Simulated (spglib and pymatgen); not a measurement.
Simulated powder pattern, Fe Kα, λ = 1.93735 Å (kinematic, ideal powder, no thermal factors, no anomalous dispersion; the 14 strongest lines at most, above 1 %, up to 2θ = 90°):

| 2θ (°) | I/Imax (%) |
|---|---|
| 29.17 | 11 |
| 29.20 | 9.7 |
| 29.49 | 7.0 |
| 41.75 | 82 |
| 41.96 | 97 |
| 41.98 | 100 |
| 49.46 | 6.0 |
| 51.94 | 21 |
| 60.49 | 46 |
| 60.55 | 47 |
| 61.19 | 39 |
| 76.35 | 37 |
| 76.40 | 39 |
| 76.83 | 42 |

### Question
Which structure gives this pattern?
A. TiCdO3, Pnma (No. 62), a = 5.4866 Å, b = 7.7181 Å, c = 5.3697 Å, α = β = γ = 90.00°
B. CaMnO3, Pnma (No. 62), a = 5.3990 Å, b = 7.5715 Å, c = 5.3334 Å, α = β = γ = 90.00°
C. CaTiO3, Pnma (No. 62), a = 5.4628 Å, b = 7.6364 Å, c = 5.3720 Å, α = β = γ = 90.00°
D. CaTiO3, Cmcm (No. 63), a = 7.6126 Å, b = 7.6928 Å, c = 7.6851 Å, α = β = γ = 90.00°

### Answer
D, CaTiO3, Cmcm (No. 63), a = 7.6126 Å, b = 7.6928 Å, c = 7.6851 Å, α = β = γ = 90.00°

Other candidates: CaMnO3, DFT-relaxed, Materials Project mp-19201; CaTiO3, DFT-relaxed, Materials Project mp-4019; TiCdO3, DFT-relaxed, Materials Project mp-14550.

Coordinates from mp-1205364 of the Materials Project (computed, not measured). Worked out with spglib and pymatgen to 0.01 Å.
